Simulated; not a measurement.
Band structure of a sheet of TlI (4 atoms in the cell).

```yaml
crystal:
  lattice:
    - [5.05778, 0.00000, 0.00000]
    - [0.00000, 5.97485, 0.00000]
    - [0.00000, 0.00000, 17.72139]
  atoms:
    - { symbol: Tl, position: [0.75000, 0.87230, 0.60500] }
    - { symbol: Tl, position: [0.25000, 0.37230, 0.39500] }
    - { symbol: I, position: [0.25000, 0.50230, 0.58168] }
    - { symbol: I, position: [0.75000, 0.00230, 0.41832] }
```

Method: PBE (plane waves, PAW).

Settings: basis.ecutwfc = 420 eV; kpoints.mp_grid.grid = 5 5 1; hamiltonian.xc = pbe; hamiltonian.pseudopotentials = {kind: paw} (the program's default PAW files); scf.occupations.method = cold; scf.occupations.width = 0.1 eV; kpoints.band_path.npoints = 10.

The starting cell was generated: these elements placed on a structure prototype, without a prior relaxation; it need not be a known phase or ordering of this composition. Spin-orbit coupling is off.

**Question.** Predict the gap along the standard path and the places of the band edges.

**Answer.** The gap along the path is 3.16 eV, from Γ to a point between Γ and X; the smallest direct gap on it is 3.25 eV. Another conduction valley lies within 0.1 eV, so the order of the valleys is not sure.

Levels in eV from the top of the valence band on the path, bands 27 to 34:
| point | 27 | 28 | 29 | 30 | 31 | 32 | 33 | 34 |
|---|---|---|---|---|---|---|---|---|
| Γ | -0.80 | -0.41 | -0.31 | 0.00 | 3.37 | 4.07 | 4.16 | 4.58 |
| X | -0.56 | -0.56 | -0.27 | -0.27 | 3.17 | 3.17 | 4.06 | 4.06 |
| S | -0.96 | -0.96 | -0.29 | -0.29 | 4.06 | 4.06 | 4.46 | 4.46 |
| Y | -0.52 | -0.52 | -0.10 | -0.10 | 3.19 | 3.19 | 4.04 | 4.04 |

Keys are those of the program.
